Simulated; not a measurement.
# Preparing LiBiB2O6 (R-3) as a host crystal, part 2 of 4

Before any defect goes in: LiBiB2O6 (R-3) at rest, and how it screens a charge.

Plane-wave PAW DFT, PBEsol; relaxation of the host's cell and atoms; PAW set soft_1 (the session's first sound run).

So far: Set-up; Host cell relaxation. The relaxed cell has a = 4.810, c = 15.349 Å (conventional setting).

### Step 3. Dielectric tensors of the host

The response to a uniform electric field gives the electronic dielectric tensor.

This step: plane-wave PAW DFPT, PBEsol; dielectric tensors, Born charges and zone-centre modes of the host; PAW set soft_1.

eps/input.yaml reads:

```yaml
crystal:
  lattice:
    - [2.4047706551, 1.388394985, 5.1163248818]
    - [-2.4047706551, 1.388394985, 5.1163248818]
    - [0.0, -2.7767899701, 5.1163248818]
  atoms:
    - { symbol: Li, position: [0.5, 0.5, 0.5] }
    - { symbol: B, position: [0.2542349937, 0.2542349937, 0.2542349937] }
    - { symbol: B, position: [0.7457650063, 0.7457650063, 0.7457650063] }
    - { symbol: Bi, position: [1.0, 0.0, 0.0] }
    - { symbol: O, position: [0.0346169184, 0.4612811494, 0.7455067125] }
    - { symbol: O, position: [0.5387188506, 0.2544932875, 0.9653830816] }
    - { symbol: O, position: [0.2544932875, 0.9653830816, 0.5387188506] }
    - { symbol: O, position: [0.7455067125, 0.0346169184, 0.4612811494] }
    - { symbol: O, position: [0.4612811494, 0.7455067125, 0.0346169184] }
    - { symbol: O, position: [0.9653830816, 0.5387188506, 0.2544932875] }
basis:
  ecutwfc: 420
hamiltonian:
  xc: pbesol
  pseudopotentials: { kind: paw, paw: { folder: soft_1 }, xc_functional: pbe }
kpoints:
  mp_grid: { grid: [6, 6, 6] }
scf:
  occupations: { method: fixed }
  max_iter: 100
phonons:
  method: dfpt
  dielectric: true
  rigid_motions: translations
```

Command:

```console
dft run input.yaml --threads 4 --pin off --max-ram 7536MiB --backend cpu --events-out ev --progress --plain --runs-dir out
```

Numbers of over 12 decimals in the logs are rounded to 6 here.

The program printed:

```text
[...]
Crystal: 10 atoms, lattice volume = 102.493 Å³
Basis set: ecut = 420 eV, 1955 PW (Γ), exchange–correlation on 80×80×80 points (8 copies of the dense FFT grid, shifted against one another)
Bands: 40, of which v1, the nominal top of the filled ones, is band 30 counted from 1 (29 counted from 0)
Symmetry: 6 space group operations
k-points: 112 of 216 (irreducible under 1 space group operation, time reversal used)
[...]
SCF iter   1: F=—  HF=-16122.857584 eV  |F-HF|=—  |Δ(HF+E_count)|=         —  Δρ=8.70e-2  dr2=6.12e0  ethr=3.10e-3  ⟨swp⟩=5.0  Hψ=17495  notcnv=0  defer=819
[...]
SCF iter  10: F=-16121.225782 eV  HF=-16121.225782 eV  |F-HF|=2.55e-11  |Δ(HF+E_count)|=  7.55e-10  Δρ=1.31e-7  dr2=1.41e-11  ethr=1.00e-12  ⟨swp⟩=16.9  Hψ=31663  notcnv=0
SCF 1 converged in 10 iterations: F = -16121.225782 eV  dr2 = 1.41e-11
[...]
NSCF: frozen V_eff on 6 k-points
DFPT response loops at Γ: preconditioner auto → Resta (q_TF=auto, 2.495 Å⁻¹)  ε∞=6.0 (no band partly filled); β = 1.00, the filter's whole step (`scf.mixing.beta` (0.50) is not read by the response loops at its default; [...]
── the response to a field inside a basis, on 6×6×6 k-points: an SCF that follows is theirs, and a resumed run solves both again ──
Bands: 31, of which v1, the nominal top of the filled ones, is band 30 counted from 1 (29 counted from 0)
k-points: 38 of 216
[...]
Eigensolver: Dense (38 Hₖ)
SCF iter   1: F=—  HF=-16121.157307 eV  |F-HF|=—  |Δ(HF+E_count)|=         —  Δρ=3.15e-4  dr2=2.46e-5  ethr=1.00e-1
[...]
SCF iter   4: F=-16121.157331 eV  HF=-16121.157331 eV  |F-HF|=2.46e-8  |Δ(HF+E_count)|=   5.39e-7  Δρ=6.91e-6  dr2=5.67e-8  ethr=1.34e-9
SCF 1 converged in 4 iterations: F = -16121.157331 eV  dr2 = 5.67e-8
[...]
SCF converged after 10 iterations
Free energy (F): -16121.225782 eV
[...]
Internal energy: -16121.225782 eV  (E = F + TS)
E sigma→0 (E₀):  -16121.225782 eV
Fermi energy:    5.597439 eV
[...]
--- Band table (eV; the first three rows and the last of 112) ---
[...]
[... further k-points left out ...]
--- Phonons (Γ-DFPT): 9 representative perturbations + reference, on 112 of 216 k-points (Σ response iterations 34) ---
  k mesh reduced under 1 symmetry operation, with k and −k counted as one. Each operation leaves every solved perturbation unchanged. A smaller set is not considered because the run solves the response to a homogeneous field
  ASR residual: 3.263e-5 → 0.000e0 eV/Å²; symmetrization residual: 5.955e-5 eV/Å²
  ASR residual per site (eV/Å²): 3.26e-5 2.13e-5 2.13e-5 6.74e-6 1.13e-5 1.00e-5 9.95e-6 9.95e-6 1.00e-5 1.13e-5
  Γ frequencies (cm⁻¹): 0.00 0.00 0.00 167.55 167.55 189.13 215.99 215.99 252.66 264.56 264.56 289.30 313.51 313.51 352.25 352.25 373.71 377.86 602.80 602.80 607.75 607.75 658.06 675.65 892.84 906.32 1197.47 1197.47 1213.56 1213.56
  ε∞ (high-frequency dielectric tensor):
        5.351577     0.000000    -0.000000
        0.000000     5.351577     0.000000
       -0.000000     0.000000     3.342213
  ε⁰ (static dielectric tensor: ions relaxed, cell fixed):
       12.069092    -0.000000    -0.000000
       -0.000000    12.069092     0.000000
       -0.000000     0.000000    10.088469
  ε⁰ − ε∞ (ionic part):
        6.717515    -0.000000    -0.000000
       -0.000000     6.717515    -0.000000
       -0.000000    -0.000000     6.746256
  softest optical mode at Γ: 167.55 cm⁻¹; the repairs (sum rule, projections) moved no ω² at Γ by more than (8.45 cm⁻¹)²
  Born effective charges Z* (e; rows j = field, columns β = displacement):
    site 0:
         1.24496   -0.14454   -0.00000
         0.14454    1.24496   -0.00000
         0.00000   -0.00000    1.58505
    site 1:
         2.98760    1.25837    0.00000
        -1.25837    2.98760    0.00000
        -0.00000    0.00000    0.70618
    site 2:
         2.98760    1.25837    0.00000
        -1.25837    2.98760    0.00000
        -0.00000    0.00000    0.70618
    site 3:
         4.99610   -0.73375   -0.00000
         0.73375    4.99610    0.00000
         0.00000    0.00000    3.31121
    site 4:
        -2.71814   -0.16938    0.22373
         0.37677   -1.35394   -0.19734
         0.11529   -0.13664   -1.05144
    site 5:
        -1.78480   -0.91564   -0.28276
        -0.36949   -2.28729   -0.09508
        -0.17598   -0.03153   -1.05144
    site 6:
        -1.60519    0.26579    0.05904
         0.81194   -2.46690    0.29242
         0.06069    0.16817   -1.05144
    site 7:
        -1.60519    0.26579    0.05904
         0.81194   -2.46690    0.29242
         0.06069    0.16817   -1.05144
    site 8:
        -1.78480   -0.91564   -0.28276
        -0.36949   -2.28729   -0.09508
        -0.17598   -0.03153   -1.05144
    site 9:
        -2.71814   -0.16938    0.22373
         0.37677   -1.35394   -0.19734
         0.11529   -0.13664   -1.05144
  Z* charge neutrality: 4.630e-3 e pre-enforcement
  solved inside a basis spanned on kpoints, on 6×6×6 k-points, its susceptibility summed on 10×10×10: ε∞ is read to err by 2.0e-2, Z* by 2.4e-2 e (field_mesh: kpoints solves on kpoints); Z* is corrected for what the basis lacks
  optical modes at Γ without the LO–TO term, one row a degenerate level:
      ω (cm⁻¹)  modes    IR ((D/Å)²/amu)
        167.55      2             4.6280
[...]
optical modes at Γ + LO–TO along q̂ = [1.0000, 0.0000, 0.0000]:
      ω (cm⁻¹)  modes    IR ((D/Å)²/amu)
[...]
optical modes at Γ + LO–TO along q̂ = [0.0000, 1.0000, 0.0000]:
      ω (cm⁻¹)  modes    IR ((D/Å)²/amu)
[...]
optical modes at Γ + LO–TO along q̂ = [0.0000, 0.0000, 1.0000]:
      ω (cm⁻¹)  modes    IR ((D/Å)²/amu)
[...]
334.90      1             6.0439
        352.25      2             0.0000
        377.86      1             0.0000
        385.89      1             3.2531
        602.80      2             2.3593
        607.75      2             0.0000
        675.65      1             0.0000
        702.45      1            11.5442
        892.84      1             0.0000
        907.09      1             0.2917
       1197.47      2             0.0000
       1213.56      2           146.7078
```

Elapsed: 4.1 min, on 4 threads of Arm Neoverse V1, shared host; peak memory 2 GiB; 16 min of CPU time.

Electronic dielectric tensor:

```
5.35 0.00 0.00
0.00 5.35 0.00
0.00 0.00 3.34
```

Static dielectric tensor:

```
12.07  0.00  0.00
 0.00 12.07  0.00
 0.00  0.00 10.09
```

The principal values of the electronic dielectric tensor are 3.34, 5.35 and 5.35. The principal values of the static dielectric tensor are 10.09, 12.07 and 12.07.

### Step 4. Primitive cell on a dense mesh

A dense mesh gives the host's converged energy, against which the supercell's sampling is tested.

This step: plane-wave PAW DFT, PBEsol; single point of the host's primitive cell on a dense mesh; PAW set soft_1.

dense/input.yaml, as its differences from eps/input.yaml of step 3:

```diff
@@ -18,2 +18,3 @@
   ecutwfc: 420
+  xc_grid: 2
 hamiltonian:
@@ -22,9 +23,5 @@
 kpoints:
-  mp_grid: { grid: [6, 6, 6] }
+  mp_grid: { grid: [7, 7, 7] }
 scf:
-  occupations: { method: fixed }
-  max_iter: 100
-phonons:
-  method: dfpt
-  dielectric: true
-  rigid_motions: translations
+  occupations: { method: fermi_dirac, width: 0.01 }
+  max_iter: 80
```

The program printed:

```text
[...]
Crystal: 10 atoms, lattice volume = 102.493 Å³
Basis set: ecut = 420 eV, 1955 PW (Γ), exchange–correlation on 80×80×80 points (8 copies of the dense FFT grid, shifted against one another)
Bands: 40, of which v1, the nominal top of the filled ones, is band 30 counted from 1 (29 counted from 0)
Symmetry: 6 space group operations
[...]
k-points: 60 of 343
[...]
SCF iter   1: F=—  HF=-16122.857513 eV  |F-HF|=—  |Δ(HF+E_count)|=         —  Δρ=8.70e-2  dr2=6.12e0  ethr=3.10e-3  ⟨swp⟩=6.3  Hψ=11285  notcnv=0  defer=17
[...]
SCF iter   8: F=-16121.225737 eV  HF=-16121.225737 eV  |F-HF|=2.48e-9  |Δ(HF+E_count)|=   1.03e-7  Δρ=2.24e-6  dr2=5.02e-9  ethr=1.71e-10  ⟨swp⟩=2.1  Hψ=4266  notcnv=0
SCF 1 converged in 8 iterations: F = -16121.225737 eV  dr2 = 5.02e-9
[...]
SCF converged after 8 iterations
Free energy (F): -16121.225737 eV
[...]
Internal energy: -16121.225737 eV  (E = F + TS)
E sigma→0 (E₀):  -16121.225737 eV
Fermi energy:    6.458993 eV
[...]
```

The job ended after 3.7 s (4 threads; peak memory 0.52 GiB; 14 s of CPU time).

### Step 5. Self-consistent run

This step: plane-wave PAW DFT, PBEsol; single point of the defect-free supercell, a test of its k-points; PAW set soft_1.

System of this step: LiBiB2O6 (R-3). The cell holds 80 atoms: 8 Li, 16 B, 8 Bi and 48 O. Its edges and angles: a = 11.643 Å, b = 11.643 Å, c = 11.643 Å, α = 48.8°, β = 48.8°, γ = 48.8°.

pristine.sampling/input.yaml reads:

```yaml
crystal:
  lattice:
    - [4.8095413101, 2.7767899701, 10.2326497636]
    - [-4.8095413101, 2.7767899701, 10.2326497636]
    - [0.0, -5.5535799401, 10.2326497636]
  atoms:
    - { symbol: Li, position: [0.25, 0.25, 0.25] }
    - { symbol: B, position: [0.1271174968, 0.1271174968, 0.1271174968] }
    - { symbol: B, position: [0.3728825032, 0.3728825032, 0.3728825032] }
    - { symbol: Bi, position: [0.0, 0.0, 0.0] }
    - { symbol: O, position: [0.0173084592, 0.2306405747, 0.3727533562] }
    - { symbol: O, position: [0.2693594253, 0.1272466438, 0.4826915408] }
    - { symbol: O, position: [0.1272466438, 0.4826915408, 0.2693594253] }
    - { symbol: O, position: [0.3727533562, 0.0173084592, 0.2306405747] }
    - { symbol: O, position: [0.2306405747, 0.3727533562, 0.0173084592] }
    - { symbol: O, position: [0.4826915408, 0.2693594253, 0.1272466438] }
    - { symbol: Li, position: [0.25, 0.25, 0.75] }
    - { symbol: B, position: [0.1271174968, 0.1271174968, 0.6271174968] }
    - { symbol: B, position: [0.3728825032, 0.3728825032, 0.8728825032] }
    - { symbol: Bi, position: [0.0, 0.0, 0.5] }
    - { symbol: O, position: [0.0173084592, 0.2306405747, 0.8727533562] }
    - { symbol: O, position: [0.2693594253, 0.1272466438, 0.9826915408] }
    - { symbol: O, position: [0.1272466438, 0.4826915408, 0.7693594253] }
    - { symbol: O, position: [0.3727533562, 0.0173084592, 0.7306405747] }
    - { symbol: O, position: [0.2306405747, 0.3727533562, 0.5173084592] }
    - { symbol: O, position: [0.4826915408, 0.2693594253, 0.6272466437] }
    - { symbol: Li, position: [0.25, 0.75, 0.25] }
    - { symbol: B, position: [0.1271174968, 0.6271174968, 0.1271174968] }
    - { symbol: B, position: [0.3728825032, 0.8728825032, 0.3728825032] }
    - { symbol: Bi, position: [0.0, 0.5, 0.0] }
    - { symbol: O, position: [0.0173084592, 0.7306405747, 0.3727533562] }
    - { symbol: O, position: [0.2693594253, 0.6272466437, 0.4826915408] }
    - { symbol: O, position: [0.1272466438, 0.9826915408, 0.2693594253] }
    - { symbol: O, position: [0.3727533562, 0.5173084592, 0.2306405747] }
    - { symbol: O, position: [0.2306405747, 0.8727533562, 0.0173084592] }
    - { symbol: O, position: [0.4826915408, 0.7693594253, 0.1272466438] }
    - { symbol: Li, position: [0.25, 0.75, 0.75] }
    - { symbol: B, position: [0.1271174968, 0.6271174968, 0.6271174968] }
    - { symbol: B, position: [0.3728825032, 0.8728825032, 0.8728825032] }
    - { symbol: Bi, position: [0.0, 0.5, 0.5] }
    - { symbol: O, position: [0.0173084592, 0.7306405747, 0.8727533562] }
    - { symbol: O, position: [0.2693594253, 0.6272466437, 0.9826915408] }
    - { symbol: O, position: [0.1272466438, 0.9826915408, 0.7693594253] }
    - { symbol: O, position: [0.3727533562, 0.5173084592, 0.7306405747] }
    - { symbol: O, position: [0.2306405747, 0.8727533562, 0.5173084592] }
    - { symbol: O, position: [0.4826915408, 0.7693594253, 0.6272466437] }
    - { symbol: Li, position: [0.75, 0.25, 0.25] }
    - { symbol: B, position: [0.6271174968, 0.1271174968, 0.1271174968] }
    - { symbol: B, position: [0.8728825032, 0.3728825032, 0.3728825032] }
    - { symbol: Bi, position: [0.5, 0.0, 0.0] }
    - { symbol: O, position: [0.5173084592, 0.2306405747, 0.3727533562] }
    - { symbol: O, position: [0.7693594253, 0.1272466438, 0.4826915408] }
    - { symbol: O, position: [0.6272466437, 0.4826915408, 0.2693594253] }
    - { symbol: O, position: [0.8727533562, 0.0173084592, 0.2306405747] }
    - { symbol: O, position: [0.7306405747, 0.3727533562, 0.0173084592] }
    - { symbol: O, position: [0.9826915408, 0.2693594253, 0.1272466438] }
    - { symbol: Li, position: [0.75, 0.25, 0.75] }
    - { symbol: B, position: [0.6271174968, 0.1271174968, 0.6271174968] }
    - { symbol: B, position: [0.8728825032, 0.3728825032, 0.8728825032] }
    - { symbol: Bi, position: [0.5, 0.0, 0.5] }
    - { symbol: O, position: [0.5173084592, 0.2306405747, 0.8727533562] }
    - { symbol: O, position: [0.7693594253, 0.1272466438, 0.9826915408] }
    - { symbol: O, position: [0.6272466437, 0.4826915408, 0.7693594253] }
    - { symbol: O, position: [0.8727533562, 0.0173084592, 0.7306405747] }
    - { symbol: O, position: [0.7306405747, 0.3727533562, 0.5173084592] }
    - { symbol: O, position: [0.9826915408, 0.2693594253, 0.6272466437] }
    - { symbol: Li, position: [0.75, 0.75, 0.25] }
    - { symbol: B, position: [0.6271174968, 0.6271174968, 0.1271174968] }
    - { symbol: B, position: [0.8728825032, 0.8728825032, 0.3728825032] }
    - { symbol: Bi, position: [0.5, 0.5, 0.0] }
    - { symbol: O, position: [0.5173084592, 0.7306405747, 0.3727533562] }
    - { symbol: O, position: [0.7693594253, 0.6272466437, 0.4826915408] }
    - { symbol: O, position: [0.6272466437, 0.9826915408, 0.2693594253] }
    - { symbol: O, position: [0.8727533562, 0.5173084592, 0.2306405747] }
    - { symbol: O, position: [0.7306405747, 0.8727533562, 0.0173084592] }
    - { symbol: O, position: [0.9826915408, 0.7693594253, 0.1272466438] }
    - { symbol: Li, position: [0.75, 0.75, 0.75] }
    - { symbol: B, position: [0.6271174968, 0.6271174968, 0.6271174968] }
    - { symbol: B, position: [0.8728825032, 0.8728825032, 0.8728825032] }
    - { symbol: Bi, position: [0.5, 0.5, 0.5] }
    - { symbol: O, position: [0.5173084592, 0.7306405747, 0.8727533562] }
    - { symbol: O, position: [0.7693594253, 0.6272466437, 0.9826915408] }
    - { symbol: O, position: [0.6272466437, 0.9826915408, 0.7693594253] }
    - { symbol: O, position: [0.8727533562, 0.5173084592, 0.7306405747] }
    - { symbol: O, position: [0.7306405747, 0.8727533562, 0.5173084592] }
    - { symbol: O, position: [0.9826915408, 0.7693594253, 0.6272466437] }
basis:
  ecutwfc: 420
  xc_grid: 2
hamiltonian:
  xc: pbesol
  pseudopotentials: { kind: paw, paw: { folder: soft_1 }, xc_functional: pbe }
kpoints:
  mp_grid: { grid: [1, 1, 1], shift: [0.25, 0.25, 0.25] }
scf:
  occupations: { method: fermi_dirac, width: 0.01 }
  max_iter: 80
```

The program printed:

```text
[...]
Crystal: 80 atoms, lattice volume = 819.948 Å³
Basis set: ecut = 420 eV, 15995 PW (Γ), exchange–correlation on 160×160×160 points (8 copies of the dense FFT grid, shifted against one another)
Bands: 320, of which v1, the nominal top of the filled ones, is band 240 counted from 1 (239 counted from 0)
Symmetry: 48 space group operations
[...]
k-points: 1
[...]
SCF iter   1: F=—  HF=-128982.105173 eV  |F-HF|=—  |Δ(HF+E_count)|=         —  Δρ=8.79e-2  dr2=4.99e1  ethr=3.10e-3  ⟨swp⟩=6.0  Hψ=1395  notcnv=0  defer=23
[...]
SCF iter   8: F=-128968.787525 eV  HF=-128968.787525 eV  |F-HF|=3.08e-8  |Δ(HF+E_count)|=   1.29e-6  Δρ=2.66e-6  dr2=5.97e-8  ethr=1.71e-10  ⟨swp⟩=2.0  Hψ=522  notcnv=0
SCF 1 converged in 8 iterations: F = -128968.787525 eV  dr2 = 5.97e-8
[...]
SCF converged after 8 iterations
Free energy (F): -128968.787525 eV
[...]
Internal energy: -128968.787525 eV  (E = F + TS)
E sigma→0 (E₀):  -128968.787525 eV
Fermi energy:    6.453632 eV
[...]
```

The job ended after 6.3 s (4 threads; peak memory 1.7 GiB; 23 s of CPU time).

This step gave:

| Quantity | Value |
| --- | --- |
| energy over dense mesh | 0.01273 eV/atom |

[end of part 2 of 4]

[Logs are printed without paths, hosts, clocks, repeated set-up lines and the standing remarks that a program may print on its own settings, such as how far it seeks lower states.]

[Hosts, paths, dates, database ids (printed as entryN), source tags and the programs' standing remarks are cut or masked in the printed files.]

[Runs of the host that timed out are not shown.]

[For some hosts the program warned that the k-mesh of the response run may be too coarse for force constants and the static dielectric constant; such warnings are not always shown.]
